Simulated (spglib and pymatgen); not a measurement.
Sc2Al3Ru: a form to analyse

A powder of Sc$_{2}$Al$_{3}$Ru is hexagonal.

Simulated powder pattern, Fe Kα, λ = 1.93735 Å (kinematic, ideal powder, no thermal factors, no anomalous dispersion; the 18 strongest lines at most, above 1 %, up to 2θ = 90°):

| 2θ (°) | I/Imax (%) |
|---|---|
| 24.47 | 47 |
| 26.22 | 21 |
| 36.17 | 19 |
| 43.07 | 57 |
| 47.27 | 25 |
| 51.13 | 100 |
| 52.05 | 22 |
| 53.97 | 15 |
| 57.47 | 22 |
| 60.10 | 19 |
| 68.21 | 5.5 |
| 71.41 | 8.0 |
| 74.44 | 5.9 |
| 74.52 | 2.1 |
| 76.77 | 2.3 |
| 78.96 | 9.4 |
| 81.98 | 10 |
| 84.92 | 24 |

Problem. What lattice and cell parameters give these lines?

Solution. Centring P, a = b = 5.278 Å, c = 8.540 Å, α = β = 90.00°, γ = 120.00°. Lines: 24.47° (1 0 -1 0), 26.22° (0002), 36.17° (1 0 -1 2), 43.07° (1 1 -2 0), 47.27° (1 0 -1 3), 51.13° (1 1 -2 2), 52.05° (2 0 -2 1), 53.97° (0004), 57.47° (2 0 -2 2), 60.10° (1 0 -1 4), 68.21° (2 1 -3 0), 71.41° (1 1 -2 4), 74.44° (2 1 -3 2), 74.52° (1 0 -1 5), 76.77° (2 0 -2 4), 78.96° (3 0 -3 0), 81.98° (2 1 -3 3), 84.92° (3 0 -3 2). The structure behind the pattern has space group P6₃/mmc (No. 194); the lines alone need not fix it.

The structure is the DFT-relaxed one (GGA, GGA+U or r2SCAN) of Materials Project entry mp-10911. By spglib and pymatgen, symprec 0.01 Å.
